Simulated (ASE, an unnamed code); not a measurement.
# Electronic structure of random rock-salt alloy of NbC and TiC (64 atoms), part 2 of 2

What does DFT give for random rock-salt alloy of NbC and TiC (64 atoms) as built?

unnamed code; Kohn-Sham DFT, r2SCAN, PAW (set soft_2), plane waves.

The cell: 20 Ti, 32 C and 12 Nb. The host structure and its lattice constant were typed by rule, without a check against the phase diagram.

So far: Set-up; Plane-wave single point.

## 2. Plane-wave single point (continued)

Electrostatic potential energy in the ac plane at fractional y = 0.001, with atoms of Ti and C and Nb within 0.2 Å of it. With pseudopotentials it is smooth inside the atoms' cores, unlike the true potential.

Ten even steps from '_' (-60 eV) to '@' (16 eV), each cell a mean:
```
==++##@@@@==..--%%@@##++==++**%%@@**::::**@@%%**++
**##%%@@@@%%##%%@@@@%%##****##@@@@@@####@@@@@@%%**
%%@@@@@@@@@@@@@@@@@@@@@@%%%%@@@@@@@@@@%%@@@@@@@@%%
@@@@@@@@@@######%%@@@@@@%%@@@@@@@@##****##@@@@@@@@
==##@@@@##++++++##@@@@##==++%%@@%%==....--##@@%%**
__==%%@@**++====**%%%%==__..**@@##::____..**%%##..
..++@@@@**++==++**@@@@**::--##@@##::____::**@@##--
##%%@@@@%%******%%@@@@@@##%%@@@@%%**----++%%@@@@%%
@@@@@@@@@@@@%%%%@@@@@@@@@@@@@@@@@@%%%%##%%@@@@@@@@
##%%@@@@@@@@@@@@@@@@@@%%####%%@@@@@@%%%%@@@@@@%%##
++++##@@@@##==**@@@@%%**++++**%%@@%%++++%%@@%%**++
==++##@@%%--__::%%@@##++====++%%@@++____++@@%%++==
==++##@@%%==..--%%@@##++==++**%%@@**::::**@@%%**++
**##%%@@@@%%##%%@@@@%%******##@@@@@@####@@@@@@##**
%%@@@@@@@@@@@@@@@@@@@@@@%%%%@@@@@@@@@@@@@@@@@@@@%%
@@@@@@@@@@######@@@@@@@@@@@@@@@@@@##****##@@@@@@@@
++##@@@@##++++++##@@@@##==**%%@@##--....==%%@@@@**
__==%%%%**++==++**%%%%==__..##@@**..____..**@@##::
..++%%@@**++==++**@@@@++..--##@@##::____::##@@%%--
##%%@@@@%%******%%@@@@%%##%%@@@@%%++----**%%@@@@%%
@@@@@@@@@@%%%%%%@@@@@@@@@@@@@@@@@@%%%%%%%%@@@@@@@@
####@@@@@@@@@@@@@@@@@@%%####%%@@@@@@@@%%@@@@@@%%##
++++##@@@@**==**@@@@%%**++++**%%@@%%++++%%@@@@**++
==++**@@%%--__::%%@@##++====++%%@@**..__++@@%%**==
```
Columns run along a (8.8 Å; values clipped at the 3rd and 97th percentile), rows up along c (8.8 Å). Atoms in or near the plane, at fractional coordinates: Ti at (0.00, 0.00), C at (0.25, 0.00), Ti at (0.25, 0.25), C at (0.00, 0.25), Ti at (0.00, 0.50), C at (0.25, 0.50), Ti at (0.25, 0.75), C at (0.00, 0.75), Ti at (0.50, 0.00), C at (0.75, 0.00), Nb at (0.75, 0.25), C at (0.50, 0.25), Ti at (0.50, 0.50), C at (0.75, 0.50) and more.

Mean Löwdin charges: C -0.79, Nb +0.70, Ti +0.91 e (they miss 0.30 % of the electrons, so they add up to more than the cell's charge). The charge on C changes by +0.035 e for each Nb neighbour that takes the place of another kind, on average.

## 3. Distances and neighbours

Bonds and neighbours are counted at the geometry of the runs.

Density 6.06 g/cm³, 10.51 Å³ an atom.

Pair distribution functions g(r), in bins of 0.2 Å:

| r (Å) | total | C-C | C-Ti | C-Nb | Ti-Ti | Ti-Nb | Nb-Nb |
| --- | --- | --- | --- | --- | --- | --- | --- |
| 2.10 | 3.36 | 0.00 | 7.10 | 6.05 | 0.00 | 0.00 | 0.00 |
| 2.30 | 1.87 | 0.00 | 3.37 | 4.37 | 0.00 | 0.00 | 0.00 |
| 2.50 | 0.00 | 0.00 | 0.00 | 0.00 | 0.00 | 0.00 | 0.00 |
| 2.70 | 0.00 | 0.00 | 0.00 | 0.00 | 0.00 | 0.00 | 0.00 |
| 2.90 | 0.00 | 0.00 | 0.00 | 0.00 | 0.00 | 0.00 | 0.00 |
| 3.10 | 5.22 | 10.45 | 0.00 | 0.00 | 9.75 | 11.65 | 8.52 |
| 3.30 | 0.00 | 0.00 | 0.00 | 0.00 | 0.00 | 0.00 | 0.00 |
| 3.50 | 0.00 | 0.00 | 0.00 | 0.00 | 0.00 | 0.00 | 0.00 |
| 3.70 | 1.38 | 0.00 | 2.83 | 2.65 | 0.00 | 0.00 | 0.00 |
| 3.90 | 0.94 | 0.00 | 1.83 | 2.00 | 0.00 | 0.00 | 0.00 |
| 4.10 | 0.00 | 0.00 | 0.00 | 0.00 | 0.00 | 0.00 | 0.00 |
| 4.30 | 1.01 | 1.81 | 0.00 | 0.00 | 1.96 | 2.56 | 1.95 |
| 4.50 | 0.29 | 0.80 | 0.00 | 0.00 | 0.55 | 0.23 | 0.38 |
| 4.70 | 0.01 | 0.00 | 0.02 | 0.00 | 0.00 | 0.00 | 0.00 |
| 4.90 | 4.17 | 0.00 | 8.34 | 8.37 | 0.00 | 0.00 | 0.00 |
| 5.10 | 0.01 | 0.00 | 0.02 | 0.00 | 0.00 | 0.00 | 0.00 |
| 5.30 | 3.08 | 5.95 | 0.00 | 0.00 | 6.70 | 5.68 | 7.60 |
| 5.50 | 0.41 | 1.01 | 0.00 | 0.00 | 0.64 | 0.68 | 0.38 |
| 5.70 | 0.00 | 0.00 | 0.00 | 0.00 | 0.00 | 0.00 | 0.00 |
| 5.90 | 0.00 | 0.00 | 0.00 | 0.00 | 0.00 | 0.00 | 0.00 |
| 6.10 | 0.71 | 1.40 | 0.00 | 0.00 | 1.33 | 1.70 | 1.07 |
| 6.30 | 0.59 | 1.22 | 0.00 | 0.00 | 1.03 | 1.32 | 0.86 |
| 6.50 | 2.45 | 0.00 | 4.86 | 4.96 | 0.00 | 0.00 | 0.00 |
| 6.70 | 0.46 | 0.00 | 0.95 | 0.86 | 0.00 | 0.00 | 0.00 |
| 6.90 | 2.08 | 4.13 | 0.00 | 0.00 | 3.88 | 4.65 | 3.41 |
| 7.10 | 0.03 | 0.05 | 0.04 | 0.03 | 0.03 | 0.00 | 0.00 |
| 7.30 | 1.88 | 0.00 | 3.76 | 3.78 | 0.00 | 0.00 | 0.00 |
| 7.50 | 0.39 | 0.77 | 0.00 | 0.00 | 0.70 | 0.92 | 0.78 |

Bonds by pair of elements; cutoffs follow the first minimum of g(r), held within bounds set by covalent radii, and pairs that aren't listed don't count as bonded:

| pair A-B | cutoff (Å) | bonds | mean length (Å) | spread (Å) | shortest (Å) | B about A | A about B |
| --- | --- | --- | --- | --- | --- | --- | --- |
| C-Ti | 2.76 | 120 | 2.19 | 0.026 | 2.12 | 3.75 | 6 |
| C-Nb | 2.81 | 72 | 2.19 | 0.025 | 2.12 | 2.25 | 6 |

How many atoms have how many bonded neighbours:

| element | mean | 6 |
| --- | --- | --- |
| C | 6 | 32 |
| Nb | 6 | 12 |
| Ti | 6 | 20 |

Bond angles, per cent of each kind in bins of 5°:

| angle (°) | C-Ti-C | Nb-C-Ti | C-Nb-C | Ti-C-Ti | Nb-C-Nb |
| --- | --- | --- | --- | --- | --- |
| 85–90 | 39.7 | 43.5 | 40.0 | 34.1 | 39.3 |
| 90–95 | 40.3 | 37.1 | 40.0 | 45.5 | 39.3 |
| 95–100 | 0.0 | 0.0 | 0.0 | 0.0 | 0.0 |
| 100–105 | 0.0 | 0.0 | 0.0 | 0.0 | 0.0 |
| 105–110 | 0.0 | 0.0 | 0.0 | 0.0 | 0.0 |
| 110–115 | 0.0 | 0.0 | 0.0 | 0.0 | 0.0 |
| 115–120 | 0.0 | 0.0 | 0.0 | 0.0 | 0.0 |
| 120–125 | 0.0 | 0.0 | 0.0 | 0.0 | 0.0 |
| 125–130 | 0.0 | 0.0 | 0.0 | 0.0 | 0.0 |
| 130–135 | 0.0 | 0.0 | 0.0 | 0.0 | 0.0 |
| 135–140 | 0.0 | 0.0 | 0.0 | 0.0 | 0.0 |
| 140–145 | 0.0 | 0.0 | 0.0 | 0.0 | 0.0 |
| 145–150 | 0.0 | 0.0 | 0.0 | 0.0 | 0.0 |
| 150–155 | 0.0 | 0.0 | 0.0 | 0.0 | 0.0 |
| 155–160 | 0.0 | 0.0 | 0.0 | 0.0 | 0.0 |
| 160–165 | 0.0 | 0.0 | 0.0 | 0.0 | 0.0 |
| 165–170 | 0.0 | 0.0 | 0.0 | 0.0 | 0.0 |
| 170–175 | 0.0 | 0.0 | 0.0 | 0.0 | 0.0 |
| 175–180 | 20.0 | 19.4 | 20.0 | 20.5 | 21.4 |

Bond angles (no mean is given where the spread exceeds 20°):

| angle | count | mean (°) | spread (°) |
| --- | --- | --- | --- |
| C-Ti-C | 300 | - | - |
| Nb-C-Ti | 248 | - | - |
| C-Nb-C | 180 | - | - |
| Ti-C-Ti | 176 | - | - |
| Nb-C-Nb | 56 | - | - |

Counting bonds as in the table, all C atoms have 6, all Nb atoms have 6 and all Ti atoms have 6 bonded neighbours.

The surroundings of C44, which bears the longest force, nearest first, numbered as they follow in the input and with coordinates relative to it.

| atom | x | y | z | distance (Å) | bonds | Löwdin charge (e) | Fx | Fy | Fz (eV/Å) |
| --- | --- | --- | --- | --- | --- | --- | --- | --- | --- |
| C44 | 0.00 | 0.00 | 0.00 | 0.00 | 6 | -0.76 | 1.01 | 0.38 | -0.52 |
| Nb43 | -2.16 | -0.01 | -0.01 | 2.16 | 6 | 0.72 | -0.28 | -0.04 | 0.42 |
| Ti61 | 0.06 | 2.17 | 0.00 | 2.17 | 6 | 0.92 | -0.21 | 0.74 | -0.36 |
| Nb39 | 0.06 | -0.02 | 2.18 | 2.18 | 6 | 0.72 | -0.14 | 0.20 | 0.26 |
| Ti47 | 0.04 | -0.04 | -2.19 | 2.19 | 6 | 0.92 | 0.15 | 0.45 | -0.29 |
| Nb45 | 0.06 | -2.20 | -0.02 | 2.20 | 6 | 0.70 | -0.12 | -0.59 | 0.42 |
| Ti11 | 2.23 | 0.02 | 0.01 | 2.23 | 6 | 0.90 | 0.38 | -0.61 | -0.42 |
| C62 | -2.14 | 2.18 | -0.01 | 3.05 | 6 | -0.79 | 0.02 | 0.15 | 0.45 |
| C58 | 0.04 | 2.18 | -2.16 | 3.07 | 6 | -0.80 | 0.07 | -0.09 | -0.36 |
| C40 | -2.15 | -0.06 | 2.20 | 3.08 | 6 | -0.79 | -0.08 | 0.39 | -0.03 |

The column of bonds counts only the pairs C-Ti within 2.76 Å, C-Nb within 2.81 Å; other neighbours, such as metal atoms beside each other in a compound, aren't counted, and periodic images can show an atom twice.

## 4. Results

```json
{"free energy per atom": "-1764.9832 eV/atom", "density": "6.063 g/cm³", "pressure": "2.7 GPa", "r.m.s. force component": "0.386 eV/Å", "wall time of the 1 DFT run": "72 s"}
```

14 levels are partly filled, by over 2 % (on the run's k-points): no clear gap opens at this level. Counting bonds as in the table, all C atoms have 6, all Nb atoms have 6 and all Ti atoms have 6 bonded neighbours.

**Limits.** The geometry was built by rule, was displaced at random and isn't relaxed at this level: its force components are 0.39 eV/Å r.m.s. The pressure of 2.7 GPa belongs to a cell and atoms that aren't relaxed at this level.

Wall times in the study that this comes from, which may hold more runs than are used here (Ti5Nb3C8, 64 atoms), on shared hosts:

| program | run | level | k-mesh | cutoff | hardware | wall time |
| --- | --- | --- | --- | --- | --- | --- |
| ASE | building the cell | – | – | – | 1 thread of Intel Xeon at 2.80GHz (Skylake/Cascade Lake) | 1.5 s |
| unnamed code | SCF and DOS | r2SCAN | 2×2×2 | 500 eV | 8 threads of Arm Neoverse V2 | 72 s |

[Logs are printed without paths, hosts, clocks, repeated set-up lines and the standing remarks that a program may print on its own settings, such as how far it seeks lower states.]

[Hosts, paths, dates, database ids (printed as entryN), source tags and the programs' standing remarks are cut or masked in the printed files.]
